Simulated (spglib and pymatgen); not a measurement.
Space group Immm (No. 71); a = 4.320 Å, b = 5.168 Å, c = 19.959 Å, α = β = γ = 90.00°

```
atom  site  symmetry       x       y       z
----  ----  --------  ------  ------  ------
Ba      2c       mmm  0.0000  0.0000  0.5000
Ba      4j       mm2  0.0000  0.5000  0.1846
Al      4i       mm2  0.0000  0.0000  0.0651
Si      4j       mm2  0.5000  0.0000  0.1328
```

The cell is strained by -2 % along [100]; perpendicular directions and fractional coordinates are kept.

What space group results, and how do the sites split?

Orthorhombic, point group mmm (order 8, from 8), Pearson symbol oI14. (No energy is implied.) Sites in one of the equivalent settings:

Space group Immm (No. 71); a = 4.2336 Å, b = 5.1684 Å, c = 19.9593 Å, α = 90.00°, β = 90.00°, γ = 90.00°

```json
[
 {"atom": "Ba", "site": "2c", "symmetry": "mmm", "x": "0.0000", "y": "0.0000", "z": "0.5000"},
 {"atom": "Ba", "site": "4j", "symmetry": "mm2", "x": "0.0000", "y": "0.5000", "z": "0.1846"},
 {"atom": "Al", "site": "4i", "symmetry": "mm2", "x": "0.0000", "y": "0.0000", "z": "0.0651"},
 {"atom": "Si", "site": "4j", "symmetry": "mm2", "x": "0.5000", "y": "0.0000", "z": "0.1328"}
]
```

Coordinates from mp-9578 of the Materials Project (computed, not measured). Analysis: spglib and pymatgen, 0.01 Å.
